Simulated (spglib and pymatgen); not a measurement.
# Cs$_{5}$FeO$_{4}$ structure problem

This cell was written in a non-standard basis with a shifted origin.

```
Cs5FeO4
1.0
   10.22981     0.00000     7.22743
   10.22981    12.79248     7.22743
   -1.15123   -12.79248     7.22743
Cs Fe O
20 4 16
Direct
  0.43156   0.44771   0.04880
  0.70896   0.43141   0.37180
  0.19566   0.02901   0.44210
  0.77206   0.75181   0.81350
  0.22896   0.77861   0.44550
  0.70416   0.17511   0.54880
  0.30296   0.83741   0.87180
  0.15126   0.21491   0.37670
  0.84426   0.38041   0.94210
  0.12346   0.40041   0.31350
  0.36996   0.63761   0.94550
  0.66526   0.71711   0.37890
  0.26356   0.60571   0.70680
  0.53616   0.33311   0.20680
  0.73876   0.00221   0.81010
  0.66476   0.94341   0.38380
  0.30246   0.06371   0.87670
  0.59776   0.14321   0.31010
  0.25876   0.34941   0.88380
  0.81646   0.56591   0.87890
  0.12076   0.99971   0.76910
  0.05676   0.06371   0.26910
  0.91096   0.71711   0.98650
  0.84696   0.78111   0.48650
  0.07626   0.05771   0.68370
  0.86636   0.11851   0.26170
  0.10136   0.66231   0.99390
  0.91296   0.85071   0.49390
  0.20286   0.44341   0.71360
  0.51086   0.75141   0.59530
  0.45686   0.02941   0.66030
  0.89146   0.72311   0.57190
  0.29906   0.83491   0.18370
  0.13726   0.50901   0.21360
  0.76486   0.33741   0.54200
  0.05476   0.93011   0.76170
  0.66866   0.94591   0.07190
  0.83046   0.27181   0.04200
  0.66986   0.81641   0.16030
  0.29786   0.96441   0.09530
```

### Question
Find the space group, the conventional cell and the occupied Wyckoff positions.

### Answer
Monoclinic, point group 2/m, Pearson symbol mP40; the primitive cell holds 40 atoms. Sites, in one of the equivalent choices of origin:

Space group P2₁/c (No. 14); a = 11.381 Å, b = 12.792 Å, c = 7.319 Å, α = 90.00°, β = 99.05°, γ = 90.00°

```json
[
 {"atom": "Cs", "site": "4e", "symmetry": "1", "x": "0.7661", "y": "0.2970", "z": "0.0101"},
 {"atom": "Cs", "site": "4e", "symmetry": "1", "x": "0.1496", "y": "0.3243", "z": "0.3353"},
 {"atom": "Cs", "site": "4e", "symmetry": "1", "x": "0.3667", "y": "0.4295", "z": "0.0490"},
 {"atom": "Cs", "site": "4e", "symmetry": "1", "x": "0.0081", "y": "0.5756", "z": "0.2592"},
 {"atom": "Cs", "site": "4e", "symmetry": "1", "x": "0.4950", "y": "0.1363", "z": "0.0740"},
 {"atom": "Fe", "site": "4e", "symmetry": "1", "x": "0.2538", "y": "0.9680", "z": "0.1125"},
 {"atom": "O", "site": "4e", "symmetry": "1", "x": "0.2403", "y": "0.1114", "z": "0.1844"},
 {"atom": "O", "site": "4e", "symmetry": "1", "x": "0.1120", "y": "0.8935", "z": "0.1445"},
 {"atom": "O", "site": "4e", "symmetry": "1", "x": "0.6106", "y": "0.4058", "z": "0.2445"},
 {"atom": "O", "site": "4e", "symmetry": "1", "x": "0.7280", "y": "0.0328", "z": "0.1422"}
]
```

Structure: Materials Project mp-562735, relaxed with DFT. (spglib and pymatgen; tolerance 0.01 Å.)
